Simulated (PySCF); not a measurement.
Gas-phase reaction: SiF₂ + Cl₂ → SiCl₂F₂

Computed with PySCF and rigid-rotor harmonic-oscillator thermochemistry at 1 bar. † marks an energy on the PBE0/def2-TZVP geometry and frequencies; other levels use their own. CCSD(T) freezes the core. 6-31G* has spherical d functions here. All species are closed-shell singlets. B3LYP is the form with VWN-RPA correlation. CCSD(T) isn't extrapolated to the basis-set limit; its ΔH°(298 K) is -494.6 kJ in def2-SVP and -501.9 kJ in def2-TZVPP. The harmonic model lacks anharmonicity and excited electronic states, which grow with temperature; levels with a mode under 35 cm⁻¹ are left out.

| level | ΔE electronic, kJ | ΔH°(298 K), kJ | ΔS°(298 K), J/K | ΔG°(800 K), kJ |
|---|---|---|---|---|
| B3LYP/6-31G* | -484 | -477 | -157 | -353 |
| CCSD(T)/def2-SVP† | -502 | -495 | -157 | -371 |
| M06-2X/def2-TZVP† | -511 | -503 | -157 | -380 |
| PBE/def2-TZVP† | -473 | -465 | -157 | -342 |
| ωB97M-V/def2-TZVP† | -500 | -492 | -157 | -369 |
| ωB97X-V/def2-TZVP† | -516 | -509 | -157 | -385 |
ΔH° is lowest at ωB97X-V/def2-TZVP† and highest at PBE/def2-TZVP†. No reference value is set beside these.
